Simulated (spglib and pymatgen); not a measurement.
Simulated powder pattern, Cu Kα1, λ = 1.54056 Å (kinematic, ideal powder, no thermal factors, no anomalous dispersion; the 14 strongest lines at most, above 1 %, up to 2θ = 90°):

| 2θ (°) | I/Imax (%) |
|---|---|
| 19.46 | 5.9 |
| 39.51 | 25 |
| 42.21 | 26 |
| 42.48 | 100 |
| 45.03 | 5.0 |
| 55.52 | 5.5 |
| 59.19 | 14 |
| 64.05 | 7.1 |
| 69.79 | 2.3 |
| 73.71 | 9.7 |
| 77.36 | 14 |
| 77.92 | 5.6 |
| 79.73 | 6.8 |
| 85.06 | 3.4 |

Question: Which structure gives this pattern?
A) TiFeO3, P-1 (No. 2), a = 5.1308 Å, b = 5.1394 Å, c = 5.5542 Å, α = 91.59°, β = 115.58°, γ = 119.41°
B) Ti3H2O7, C2/m (No. 12), a = 16.7400 Å, b = 3.7776 Å, c = 9.5073 Å, α = γ = 90.00°, β = 100.28°
C) Ti6H2O13, C2/m (No. 12), a = 14.9145 Å, b = 3.7704 Å, c = 9.3848 Å, α = γ = 90.00°, β = 97.62°
D) TiFeH, Pmma (No. 51), a = 4.2785 Å, b = 2.9053 Å, c = 4.5582 Å, α = β = γ = 90.00°

Answer: D, TiFeH, Pmma (No. 51), a = 4.2785 Å, b = 2.9053 Å, c = 4.5582 Å, α = β = γ = 90.00°

Other candidates: Ti6H2O13, DFT-relaxed, Materials Project mp-1191976; TiFeO3, DFT-relaxed, Materials Project mp-1277107; Ti3H2O7, DFT-relaxed, Materials Project mp-1190804.

Coordinates from mp-1077746 of the Materials Project (computed, not measured). Worked out with spglib and pymatgen to 0.01 Å.
